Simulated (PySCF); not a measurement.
Mo(NH)(S)(F)(NH2) (FH₃MoN₂S), SMILES [NH]=[Mo]([NH2])([F])=[S], multiplicity 1. Geometry optimised at PBE0-D3(BJ)/def2-SVP. The multiplicity is an assumed one; no other spin state was optimised. The structure was generated by enumeration; whether it is a known compound was not checked. The def2 effective core potentials stand for the cores of Mo; spin–orbit coupling is left out. Other conformers were not sampled.

The numbers are results of PBE0-D3(BJ)/def2-SVP (PySCF), not measurements.

Harmonic wavenumbers (cm⁻¹): 185, 198, 209, 242, 263, 407, 501, 539, 580, 611, 687, 695, 762, 1039, 1503, 3579, 3619, 3691. Rotational constants (GHz): 3.221, 2.239, 2.049; symmetry number 1.

**Question.** Work out the zero-point energy and the ideal-gas rigid-rotor harmonic-oscillator thermochemistry at 298.15 K and 1 atm.

**Answer.** ZPE = ½ Σ hcν = ½ × 19310 cm⁻¹ = 27.60 kcal/mol. H − E(el) = 32.53 kcal/mol. Entropy in cal/(mol K): translation 41.44, rotation 27.48, vibration 13.96, total 82.88. G − E(el) = 7.82 kcal/mol. Cp = 25.76 cal/(mol K).
